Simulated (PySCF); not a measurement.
Gas-phase reaction: 5 vinylsilane + C ⇌ 5 CH3SiH2 + C6H5 (phenyl)

Energies from PySCF, thermal terms from the rigid-rotor harmonic-oscillator model, ideal gas at 1 bar. † marks an energy on the PBE0/def2-TZVP geometry and frequencies; other levels use their own. 6-31G* has spherical d functions here. Open shells (unrestricted): C (multiplicity 3, electronic degeneracy 9), CH3SiH2 (multiplicity 2), C6H5 (phenyl) (multiplicity 2); the rest are closed-shell singlets. Spin-orbit splitting is ignored; it lowers the true energy and changes the entropy of C. B3LYP is the form with VWN-RPA correlation. CH3SiH2: computed as isolated molecules; such fragments, hydroxides, amides, oligomers or adducts are transient or little studied in the gas. The harmonic model lacks anharmonicity and excited electronic states, which grow with temperature; levels with a mode under 35 cm⁻¹ are left out. Internal rotation in vinylsilane, CH3SiH2 is treated as a harmonic vibration of one conformer, which makes the entropy rough.

```
level               ΔE electronic, kJ  ΔH°(298 K), kJ  ΔS°(298 K), J/K  ΔG°(2000 K), kJ
------------------  -----------------  --------------  ---------------  ---------------
B3LYP/6-31G*                     -228            -205               42             -248
BLYP/def2-TZVP†                  -191            -167               38             -204
M06-2X/def2-TZVP†                -220            -197               38             -233
PBE0/def2-QZVP†                  -300            -276               38             -313
ωB97X-V/def2-TZVP†               -167            -144               38             -180
```
ΔH° is lowest at PBE0/def2-QZVP† and highest at ωB97X-V/def2-TZVP†. No reference value is set beside these.
